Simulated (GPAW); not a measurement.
GPAW 25.7.0, DFT, PBE, plane waves, PAW datasets of gpaw-data 1.0.1: AgCl, atoms displaced (from the phase in space group 225, mp-22922), 2 atoms. Basis and mesh were picked for this test and aren't claimed converged.

```json
{
 "cell": "3.92, 3.92, 3.92 Å; 60, 60, 60°",
 "distance_to_the_nearest_atom": "2.72 to 2.72 Å",
 "task": "scf",
 "mode.name": "pw",
 "mode.ecut": "350 eV",
 "xc": "PBE",
 "k mesh": "4×4×4",
 "kpts.gamma": "true",
 "occupations.name": "fermi-dirac",
 "occupations.width": "0.02 eV",
 "convergence.density (electrons an electron)": "1e-05",
 "maxiter": "150",
 "parallel.kpt": "2",
 "parallel.band": "1",
 "parallel.domain": "1",
 "parallel.sl_auto": "false",
 "parallel.augment_grids": "true",
 "eigensolver.name": "dav (default)",
 "eigensolver.niter": "2 (default)",
 "mixer.method": "separate (default)",
 "convergence.eigenstates (eV² an electron)": "4e-08 (default)",
 "convergence.energy (eV an electron)": "0.0005 (default)",
 "k-points after symmetry": "36",
 "bands": "16",
 "electrons": "24",
 "plane_waves": "648",
 "coarse_grid": "18*18*18",
 "symmetry_operations": "1"
}
```

One run each.

All on 2 ranks. Base settings, kept where nothing else is said: mixer.beta = 0.05 (default), mixer.nmaxold = 5 (default), mixer.weight = 50 (default), mixer.backend = pulay (default). The settings tried:
- mixer.beta = 0.3, mixer.nmaxold = 3, mixer.weight = 1
- the base settings
- mixer.beta = 0.1, mixer.nmaxold = 1
- mixer.beta = 0.1, mixer.nmaxold = 3, mixer.weight = 1
- mixer.nmaxold = 16, mixer.weight = 100
- mixer.beta = 0.2, mixer.nmaxold = 8, mixer.weight = 10
- mixer.beta = 0.1
- mixer.beta = 0.6, mixer.nmaxold = 8, mixer.weight = 1
- mixer.beta = 0.4, mixer.nmaxold = 8, mixer.weight = 1
- mixer.beta = 0.02, mixer.weight = 100
- mixer.beta = 0.2, mixer.backend = broyden
- mixer.backend = broyden
- mixer.backend = fft

Task: Predict which of these converge in the fewest SCF iterations.

Result: Fewest SCF iterations, with those close behind: mixer.beta = 0.6, mixer.nmaxold = 8, mixer.weight = 1 (9); mixer.beta = 0.4, mixer.nmaxold = 8, mixer.weight = 1 (9); mixer.beta = 0.3, mixer.nmaxold = 3, mixer.weight = 1 (10); mixer.beta = 0.2, mixer.nmaxold = 8, mixer.weight = 10 (12). Most among those that reach the base run's result: mixer.beta = 0.1, mixer.nmaxold = 1 (75). All converged.

```
setting                                                 SCF iterations        end
------------------------------------------------------  --------------  ---------
mixer.beta = 0.6, mixer.nmaxold = 8, mixer.weight = 1                9  converged
mixer.beta = 0.4, mixer.nmaxold = 8, mixer.weight = 1                9  converged
mixer.beta = 0.3, mixer.nmaxold = 3, mixer.weight = 1               10  converged
mixer.beta = 0.2, mixer.nmaxold = 8, mixer.weight = 10              12  converged
mixer.beta = 0.2, mixer.backend = broyden                           14  converged
mixer.beta = 0.1                                                    14  converged
mixer.nmaxold = 16, mixer.weight = 100                              16  converged
the base settings                                                   17  converged
mixer.beta = 0.1, mixer.nmaxold = 3, mixer.weight = 1               17  converged
mixer.backend = fft                                                 20  converged
mixer.beta = 0.02, mixer.weight = 100                               25  converged
mixer.backend = broyden                                             34  converged
mixer.beta = 0.1, mixer.nmaxold = 1                                 75  converged
```
